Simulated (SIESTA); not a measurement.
# Refining one setting for La₂ScSi₂ (P1, 10 atoms in the cell)

```
CELL_PARAMETERS angstrom
      7.47701     0.00000     0.00000
      0.00000     7.47701     0.00000
      0.00000     0.00000     4.57136
ATOMIC_POSITIONS crystal
  La 0.67987 0.19054 0.49634
  La 0.32564 0.81793 0.49567
  La 0.82677 0.69091 0.49024
  La 0.18234 0.31008 0.50767
  Sc 0.00849 0.99546 0.00879
  Sc 0.48953 0.50000 0.99850
  Si 0.09175 0.59571 0.98891
  Si 0.88725 0.38497 0.01975
  Si 0.38964 0.12515 0.98678
  Si 0.61872 0.88925 0.00734
```

Method of the run: GGA PBEsol, numerical atomic orbitals DZP, PseudoDojo PBEsol standard norm-conserving potentials (rewritten from UPF to PSML) in SIESTA 5.4.2.

The starting cell comes from a database of computed structures (which also holds hypothetical and non-ambient phases and stackings), without a prior relaxation at this level. Its atoms were displaced at random from the sites of space group no. 127. Values carry the incompleteness of an atom-centred basis. In the base run, forces exceed 1 eV/Å. Without a gap this mesh is coarse (it stands for a supercell whose shortest vector is 15 Å).

Held fixed: XC.functional = GGA; XC.authors = PBEsol; potentials = PseudoDojo PBEsol standard; PAO.BasisSize = DZP; PAO.EnergyShift = 0.01 Ry; MeshCutoff = 350 Ry; OccupationFunction = FD; ElectronicTemperature = 100 meV; MaxSCFIterations = 150; SCF.Mixer.Method = Broyden; SCF.Mixer.Weight = 0.1; SCF.Mixer.History = 6; SCF.DM.Tolerance = 1.0E-04.

ΔF is the free energy per atom less that of the last row (9 9 14).

```csv
kgrid.MonkhorstPack,ΔF (meV/atom),pressure (GPa),largest force (eV/Å),k-points,iterations
1 1 1,-120.9,-4.29,1.417,1,17
1 1 2,-62.5,-1.71,1.956,2,16
2 2 2,21.4,-0.95,2.912,8,15
2 2 3,3.4,-1.18,3.001,8,15
2 2 4,-2.1,-1.27,3.009,12,15
3 3 4,0.58,-1.21,2.967,20,15
3 3 5,0.16,-1.24,2.989,23,14
4 4 6,-0.59,-1.27,3.012,60,15
5 5 7,-0.04,-1.26,3.014,88,15
5 5 8,0.04,-1.26,3.014,103,15
6 6 10,0.03,-1.26,3.011,204,15
7 7 11,0.01,-1.26,3.011,270,15
9 9 14,0.00,-1.26,3.011,572,15
```

Largest force within 0.02 eV/Å of the last row: from kgrid.MonkhorstPack = 4 4 6 on; the one before it is off by 0.022 eV/Å. The value it settles on is 3.011 eV/Å at this level of theory and with the other settings as held.

Pressure within 0.1 GPa of the last row: from kgrid.MonkhorstPack = 2 2 3 on; the one before it is off by 0.31 GPa. The value it settles on is -1.26 GPa at this level of theory and with the other settings as held.
